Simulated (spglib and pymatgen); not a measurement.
# Y(BIr)2: one structure

```
Y(BIr)2
1.0
    0.00000     4.66212     5.46622
    2.87019     0.00000     5.46622
    2.87019     4.66212     0.00000
Y B Ir
2 4 4
Cartesian
  1.43509   2.33106   2.73311
  0.00000   0.00000   0.00000
  4.30528   5.31780   8.19934
  4.30528   8.66856   8.19934
  2.87019   6.33750   5.46622
  2.87019   2.98674   5.46622
  4.30528   6.99318   9.58699
  4.30528   6.99318   6.81168
  2.87019   4.66212   4.07857
  2.87019   4.66212   6.85388
```

Problem. Give the reciprocal lattice vectors (with 2π) and the volume of the Brillouin zone.

Solution. rows in 1/Å:
```
-1.0946   0.6739   0.5747
 1.0946  -0.6739   0.5747
 1.0946   0.6739  -0.5747
```

Zone volume 1.696 Å⁻³.

Problem. Reduce the Γ-centred 6×6×6 Monkhorst–Pack mesh by symmetry and time reversal: how many points are left?

Solution. 46 of 216.

Structure: Materials Project mp-14622, relaxed with DFT. Analysis: spglib and pymatgen, 0.01 Å.
